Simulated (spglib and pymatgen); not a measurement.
Simulated powder pattern, Cu Kα, λ = 1.54184 Å (kinematic, ideal powder, no thermal factors, no anomalous dispersion; the 14 strongest lines at most, above 1 %, up to 2θ = 90°):

| 2θ (°) | I/Imax (%) |
|---|---|
| 29.92 | 100 |
| 34.69 | 39 |
| 49.87 | 45 |
| 59.25 | 46 |
| 62.17 | 12 |
| 73.19 | 7.0 |
| 81.03 | 19 |
| 83.60 | 17 |

Problem. Which structure gives this pattern?
A. La3IrO7, Cmcm (No. 63), a = 11.2413 Å, b = 7.4474 Å, c = 7.6207 Å, α = β = γ = 90.00°
B. Nd2Ir2O7, Fd-3m, origin choice 1 (No. 227), a = b = c = 10.4101 Å, α = β = γ = 90.00°
C. SrIrO3, Pnma (No. 62), a = 5.6889 Å, b = 7.9436 Å, c = 5.6417 Å, α = β = γ = 90.00°
D. Bi2Ir2O7, Fd-3m, origin choice 1 (No. 227), a = b = c = 10.3449 Å, α = β = γ = 90.00°

Solution. D, Bi2Ir2O7, Fd-3m, origin choice 1 (No. 227), a = b = c = 10.3449 Å, α = β = γ = 90.00°

Other candidates: La3IrO7, DFT-relaxed, Materials Project mp-1191066; SrIrO3, DFT-relaxed, Materials Project mp-1105160; Nd2Ir2O7, DFT-relaxed, Materials Project mp-1190299.

Coordinates from mp-558392 of the Materials Project (computed, not measured). Worked out with spglib and pymatgen to 0.01 Å.
